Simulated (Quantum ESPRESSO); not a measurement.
Ba2SrI6, space group P-31m (No. 162):

```
CELL_PARAMETERS angstrom
      8.64324     0.00000     0.00000
     -4.32162     7.48527     0.00000
      0.00000     0.00000     7.35567
ATOMIC_POSITIONS crystal
  Ba 0.33333 0.66667 0.50000
  Ba 0.66667 0.33333 0.50000
  Sr 0.00000 0.00000 0.00000
  I  0.00000 0.67198 0.75906
  I  0.00000 0.32802 0.24094
  I  0.32802 0.32802 0.75906
  I  0.67198 0.67198 0.24094
  I  0.67198 0.00000 0.75906
  I  0.32802 0.00000 0.24094
```
Geometry: a computed entry of the Materials Project; it was not checked against measured cells. It is Ba2SrI6 in P-31m; whether this form has been observed was not checked. Stability against distortions was not tested.

| site | Wyckoff letter | site symmetry |
|---|---|---|
| Ba | d | 32 |
| Sr | a | -3m |
| I | k | m |

Cores are frozen. Ba, Sr, I had no test against all-electron runs. Spin–orbit coupling is left out, a limit on Ba, I. Where η passes 0.9 the sign of Vzz means little.

**Question.** Where does symmetry force the field gradient to vanish or to be axial, and what does a PBE PAW density (pw.x of a modified build of Quantum ESPRESSO, JTH datasets) with the all-electron reconstruction of Petrilli and co-workers give?

**Answer.** 
```tsv
site	by symmetry	Vzz (a.u.)	η_Q
Ba	axial, η = 0 (an axis of order 3 or more)	0.122	0.00
Sr	axial, η = 0 (an axis of order 3 or more)	0.097	0.00
I	η is free	-1.547	1.00
```
